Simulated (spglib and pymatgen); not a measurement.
Dy₂GaCo₂: one structure

Space group Immm (No. 71); a = 4.095 Å, b = 5.328 Å, c = 8.291 Å, α = 90.00°, β = 90.00°, γ = 90.00°

```json
[
 {"atom": "Dy", "site": "4i", "symmetry": "mm2", "x": "0.0000", "y": "0.0000", "z": "0.2060"},
 {"atom": "Ga", "site": "2d", "symmetry": "mmm", "x": "0.0000", "y": "0.5000", "z": "0.0000"},
 {"atom": "Co", "site": "4h", "symmetry": "m2m", "x": "0.5000", "y": "0.2137", "z": "0.0000"}
]
```

Question: List the spots of the zero-order Laue zone for the beam along [001].

Answer: one of each Friedel pair, out to 0.92 1/Å (kinematic intensities, thin crystal, no double diffraction; above 0.5 % of the strongest):

```tsv
hkl	g (1/Å)	d (Å)	I (%)
110	0.308	3.247	22
1 -1 0	0.308	3.247	22
020	0.375	2.664	29
200	0.488	2.048	100
130	0.614	1.629	24
1 -3 0	0.614	1.629	24
220	0.616	1.624	13
2 -2 0	0.616	1.624	13
040	0.751	1.332	36
310	0.756	1.322	5.3
3 -1 0	0.756	1.322	5.3
240	0.896	1.117	24
2 -4 0	0.896	1.117	24
330	0.924	1.082	10
3 -3 0	0.924	1.082	10
```

The structure is the DFT-relaxed one (GGA, GGA+U or r2SCAN) of Materials Project entry mp-1206476. (spglib and pymatgen; tolerance 0.01 Å.)
